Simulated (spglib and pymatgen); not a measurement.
Eu4Bi2O: tetragonal, a = 4.9342 Å, b = 4.9342 Å, c = 17.1434 Å, α = 90.00°, β = 90.00°, γ = 90.00°.

Give the spacings of the planes (133) and (210) and the angle between them.

d(133) = 1.505 Å, d(210) = 2.207 Å, angle between normals 47.0°; both lie in the zone [-3 6 -5].

Compute d for (1 -1 3) and (-2 3 2) and their interplanar angle.

d(1 -1 3) = 2.978 Å, d(-2 3 2) = 1.351 Å, angle between normals 138.1°; both lie in the zone [-11 -8 1].

Compute d for (100) and (3 1 -1) and their interplanar angle.

d(100) = 4.934 Å, d(3 1 -1) = 1.554 Å, angle between normals 19.1°; both lie in the zone [011].

Structure: Materials Project mp-1078184, relaxed with DFT. (spglib and pymatgen; tolerance 0.01 Å.)
